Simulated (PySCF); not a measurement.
Gas-phase reaction: 4 AlCl₃ + Al₂H₆ ⇌ 6 AlHCl₂

Computed with PySCF and rigid-rotor harmonic-oscillator thermochemistry at 1 bar. † marks an energy on the PBE0/def2-TZVP geometry and frequencies; other levels use their own. CCSD(T) freezes the core. All species are closed-shell singlets. Al₂H₆, AlHCl₂: computed as isolated molecules; such fragments, hydroxides, amides, oligomers or adducts are transient or little studied in the gas. CCSD(T) isn't extrapolated to the basis-set limit.

r2SCAN/def2-TZVP† gives ΔH°(298 K) = 98 kJ.

Task: What do CCSD(T)/def2-TZVPP†, PBE0/def2-TZVP, ωB97M-V/def2-TZVP† give?

Result: CCSD(T)/def2-TZVPP†: 86 kJ; PBE0/def2-TZVP: 86 kJ; ωB97M-V/def2-TZVP†: 81 kJ. For scale, ΔH°(298 K) is 98 kJ at this level, 81 kJ at ωB97M-V/def2-TZVP†, and runs from 29 to 114 kJ over the 19 levels computed.
